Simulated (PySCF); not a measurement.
PySCF input (M06-2X/def2-TZVPD):

```python
from pyscf import gto, scf, dft

mol = gto.M(
    atom='''
    B     0.01974253    0.02974738   -1.71195328
    Na   -0.01462358   -0.02203431    1.26806862
    H     1.21694813    0.03048893   -1.78254692
    H    -0.57698069    1.06745601   -1.78521617
    H    -0.57782073   -1.00430438   -1.82122535
    ''',
    basis='def2-tzvpd',
    charge=0,
    spin=1,
    verbose=4,
)

mf = dft.UKS(mol, xc='m062x').density_fit(auxbasis='def2-universal-jkfit')
mf.grids.level = 4
mf.conv_tol = 1e-9
mf.max_cycle = 100
mf.max_memory = 1500
mf.kernel()
if not mf.converged:
    mf = mf.newton()
    mf.kernel(mf.make_rdm1())
for _ in range(2):
    mo, _, stable, _ = mf.stability(return_status=True)
    if stable:
        break
    mf.kernel(mf.make_rdm1(mo, mf.mo_occ))
mf.analyze()
```

End of the output:

```
Extra cycle  E= -188.854768125498  delta_E= -1.81e-11  |g|= 1.44e-06  |ddm|= 1.35e-05
converged SCF energy = -188.854768125498  <S^2> = 0.75177253  2S+1 = 2.0017717
uhf_internal: lowest eigs of H = [0.13234935 0.1746094  0.17461991]
<class 'pyscf.df.df_jk.DFUKS'> wavefunction is stable in the internal stability analysis
**** SCF Summaries ****
Total Energy =                        -188.854768125498367
Nuclear Repulsion Energy =              22.456755593523379
One-electron Energy =                 -307.043076197150469
Two-electron Energy =                   95.731552478128719
Two-electron Coulomb Energy =          115.250331108795365
DFT Exchange-Correlation Energy =      -19.518778630666638
HOMO-LUMO gap [eV] =                     2.247532815231912
**** MO energy ****
                             alpha | beta                alpha | beta
MO #1   energy= -39.1962355674906  | -39.1937565263548  occ= 1 | 1
MO #2   energy= -7.00150464875172  | -7.00130017006138  occ= 1 | 1
MO #3   energy= -2.44668844936323  | -2.44263256061713  occ= 1 | 1
MO #4   energy= -1.32302630811704  | -1.32199122880611  occ= 1 | 1
MO #5   energy= -1.32302629650688  | -1.32199122102798  occ= 1 | 1
MO #6   energy= -1.32250158942853  | -1.3214801355868   occ= 1 | 1
MO #7   energy= -0.553294123963601 | -0.537054267778823 occ= 1 | 1
MO #8   energy= -0.369830493719308 | -0.367518561779412 occ= 1 | 1
MO #9   energy= -0.36982886487351  | -0.367517026887268 occ= 1 | 1
MO #10  energy= -0.174774969816962 | -0.0921796616037014 occ= 1 | 0
MO #11  energy= -0.0416176836567796 | -0.0211110198369128 occ= 0 | 0
MO #12  energy= -0.00809039661660533 | -0.0211086850256083 occ= 0 | 0
MO #13  energy= -0.00808971391601899 | 0.0155836825615747 occ= 0 | 0
MO #14  energy= -0.00034504654436904 | 0.0422131972568516 occ= 0 | 0
MO #15  energy= 0.0306423998064923 | 0.0428785909763138 occ= 0 | 0
MO #16  energy= 0.0306429852244927 | 0.0428850143130956 occ= 0 | 0
MO #17  energy= 0.0376357880715801 | 0.071383303346316  occ= 0 | 0
MO #18  energy= 0.055703447199793  | 0.0861724405447577 occ= 0 | 0
MO #19  energy= 0.0733131626394101 | 0.0861734058962605 occ= 0 | 0
MO #20  energy= 0.115480143398985  | 0.0990781243058122 occ= 0 | 0
MO #21  energy= 0.115480758127218  | 0.123777405643643  occ= 0 | 0
MO #22  energy= 0.131643307035118  | 0.123777711158926  occ= 0 | 0
MO #23  energy= 0.131643624222369  | 0.154389256437173  occ= 0 | 0
MO #24  energy= 0.147239343110421  | 0.167380360245764  occ= 0 | 0
MO #25  energy= 0.155597737475554  | 0.174383402865778  occ= 0 | 0
MO #26  energy= 0.155598835938488  | 0.17438449659178   occ= 0 | 0
MO #27  energy= 0.203517645184662  | 0.196189756174829  occ= 0 | 0
MO #28  energy= 0.209635057566976  | 0.196192616257204  occ= 0 | 0
MO #29  energy= 0.209637296292844  | 0.229932826392796  occ= 0 | 0
MO #30  energy= 0.216015081198514  | 0.232535876889218  occ= 0 | 0
MO #31  energy= 0.216015324075132  | 0.232666392433757  occ= 0 | 0
MO #32  energy= 0.251115257233787  | 0.251494695867986  occ= 0 | 0
MO #33  energy= 0.272466546740638  | 0.273397908963134  occ= 0 | 0
MO #34  energy= 0.284322851749978  | 0.28768772925859   occ= 0 | 0
MO #35  energy= 0.284323267373655  | 0.28768842653126   occ= 0 | 0
MO #36  energy= 0.300474255148541  | 0.313287381492974  occ= 0 | 0
MO #37  energy= 0.300476182286617  | 0.318475261447704  occ= 0 | 0
MO #38  energy= 0.322769931532068  | 0.318490982604585  occ= 0 | 0
MO #39  energy= 0.329638471920553  | 0.350189495076578  occ= 0 | 0
MO #40  energy= 0.366932979736264  | 0.35633026595485   occ= 0 | 0
MO #41  energy= 0.36837988464671   | 0.35733898469606   occ= 0 | 0
MO #42  energy= 0.368381528832089  | 0.357342198597291  occ= 0 | 0
MO #43  energy= 0.409841982783461  | 0.410432116100756  occ= 0 | 0
MO #44  energy= 0.423367505128274  | 0.410447020742889  occ= 0 | 0
MO #45  energy= 0.423369372221723  | 0.41443845227961   occ= 0 | 0
MO #46  energy= 0.463341265375913  | 0.460130301925248  occ= 0 | 0
MO #47  energy= 0.468317344282182  | 0.460131889436122  occ= 0 | 0
MO #48  energy= 0.468318474322163  | 0.464894870477334  occ= 0 | 0
MO #49  energy= 0.605213347706492  | 0.604369639960868  occ= 0 | 0
MO #50  energy= 0.605215383349061  | 0.604372082043419  occ= 0 | 0
MO #51  energy= 0.647718555399609  | 0.647464067514134  occ= 0 | 0
MO #52  energy= 0.658503900910659  | 0.656871613763929  occ= 0 | 0
MO #53  energy= 0.658507929893843  | 0.656879690721562  occ= 0 | 0
MO #54  energy= 0.795674665424031  | 0.788978211555918  occ= 0 | 0
MO #55  energy= 0.926281951847281  | 0.924907000716997  occ= 0 | 0
MO #56  energy= 0.926290997598442  | 0.924921980073063  occ= 0 | 0
MO #57  energy= 1.0235164249084    | 1.03595171979738   occ= 0 | 0
MO #58  energy= 1.07097466912832   | 1.05159473103173   occ= 0 | 0
MO #59  energy= 1.07097789455965   | 1.05159539329306   occ= 0 | 0
MO #60  energy= 1.09548043610777   | 1.10248124164028   occ= 0 | 0
MO #61  energy= 1.09548066840662   | 1.10248232018303   occ= 0 | 0
MO #62  energy= 1.13428436381852   | 1.14271087162549   occ= 0 | 0
MO #63  energy= 1.15956938789975   | 1.16287421289408   occ= 0 | 0
MO #64  energy= 1.24596039576465   | 1.24376928228107   occ= 0 | 0
MO #65  energy= 1.24597212998693   | 1.24378203866957   occ= 0 | 0
MO #66  energy= 1.28041561069546   | 1.26894091377258   occ= 0 | 0
MO #67  energy= 1.28041622114883   | 1.26894536849292   occ= 0 | 0
MO #68  energy= 1.41975053962605   | 1.42553477186831   occ= 0 | 0
MO #69  energy= 1.52824964121142   | 1.53127635093289   occ= 0 | 0
MO #70  energy= 1.62702912431462   | 1.6317697397885    occ= 0 | 0
MO #71  energy= 1.62704486394729   | 1.63178303829434   occ= 0 | 0
MO #72  energy= 1.65795396671482   | 1.67974472305728   occ= 0 | 0
MO #73  energy= 1.85937701487402   | 1.87039956519477   occ= 0 | 0
MO #74  energy= 1.85938326639554   | 1.87040410866102   occ= 0 | 0
MO #75  energy= 1.93720329754285   | 1.96637502577424   occ= 0 | 0
MO #76  energy= 1.950637931319     | 1.970152900721     occ= 0 | 0
MO #77  energy= 1.95064661859577   | 1.97015669911918   occ= 0 | 0
MO #78  energy= 2.00591038433158   | 2.03023961596      occ= 0 | 0
MO #79  energy= 2.00592226723406   | 2.03046380159154   occ= 0 | 0
MO #80  energy= 2.0060588504342    | 2.03047228776687   occ= 0 | 0
MO #81  energy= 2.1775963799925    | 2.18469310707913   occ= 0 | 0
MO #82  energy= 2.17762302399056   | 2.18471585755855   occ= 0 | 0
MO #83  energy= 2.33667734415933   | 2.35363663354835   occ= 0 | 0
MO #84  energy= 2.45903648140234   | 2.46908900774634   occ= 0 | 0
MO #85  energy= 2.45905297373499   | 2.46910011139455   occ= 0 | 0
MO #86  energy= 2.9768678413201    | 2.98072721085123   occ= 0 | 0
MO #87  energy= 2.97689737457291   | 2.98076668875866   occ= 0 | 0
MO #88  energy= 2.97776361196299   | 2.99296318854429   occ= 0 | 0
MO #89  energy= 2.98524810580266   | 2.99395007768113   occ= 0 | 0
MO #90  energy= 3.16087815413058   | 3.17422205772307   occ= 0 | 0
MO #91  energy= 3.16090020506109   | 3.17424992639644   occ= 0 | 0
MO #92  energy= 3.59598123978626   | 3.61107114968369   occ= 0 | 0
MO #93  energy= 3.68747078978408   | 3.67634363344204   occ= 0 | 0
MO #94  energy= 5.77153275774313   | 5.77064326338199   occ= 0 | 0
MO #95  energy= 5.77153316419181   | 5.77064333926118   occ= 0 | 0
MO #96  energy= 5.78728552470319   | 5.78837321673671   occ= 0 | 0
MO #97  energy= 5.78728556320877   | 5.78837341632687   occ= 0 | 0
MO #98  energy= 5.79815112177473   | 5.7990004840004    occ= 0 | 0
MO #99  energy= 14.689082119671    | 14.6935268796065   occ= 0 | 0

To work with the spin densities directly, `use mulliken_meta_spin()` only printing them here.

 ** Mulliken spin pop alpha/beta on meta-lowdin orthogonal AOs **
 ** Mulliken Spin Density (per AO)  **
[...]
```

This state (charge 0, doublet) is run at the relaxed geometry of the species with charge -1 and multiplicity 1.
